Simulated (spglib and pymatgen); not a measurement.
```yaml
crystal:
  lattice:
    - [5.43029, 3.13518, 1.38938]
    - [-5.43029, 3.13518, 1.38938]
    - [0.00000, -6.27035, 1.38938]
  atoms:
    - { symbol: La, position: [0.00243, 0.00243, 0.00243] }
    - { symbol: H, position: [0.86911, 0.38293, 0.38293] }
    - { symbol: H, position: [0.38293, 0.86911, 0.38293] }
    - { symbol: H, position: [0.38293, 0.38293, 0.86911] }
    - { symbol: C, position: [0.15820, 0.61530, 0.61530] }
    - { symbol: C, position: [0.61530, 0.15820, 0.61531] }
    - { symbol: C, position: [0.61530, 0.61530, 0.15820] }
    - { symbol: O, position: [0.29041, 0.88419, 0.88419] }
    - { symbol: O, position: [0.88419, 0.29041, 0.88419] }
    - { symbol: O, position: [0.88419, 0.88419, 0.29041] }
    - { symbol: O, position: [0.33636, 0.59131, 0.59131] }
    - { symbol: O, position: [0.59131, 0.33636, 0.59131] }
    - { symbol: O, position: [0.59131, 0.59131, 0.33636] }
```

Compute the reciprocal basis b1, b2, b3 (a_i·b_j = 2π δ_ij).

rows in 1/Å:
```
 0.5785   0.3340   1.5074
-0.5785   0.3340   1.5074
 0.0000  -0.6680   1.5074
```

Zone volume 1.748 Å⁻³.

How many irreducible k-points remain of a Γ-centred 9×9×9 mesh, with time reversal?

85 of 729.

Structure: Materials Project mp-642729, relaxed with DFT. By spglib and pymatgen, symprec 0.01 Å.
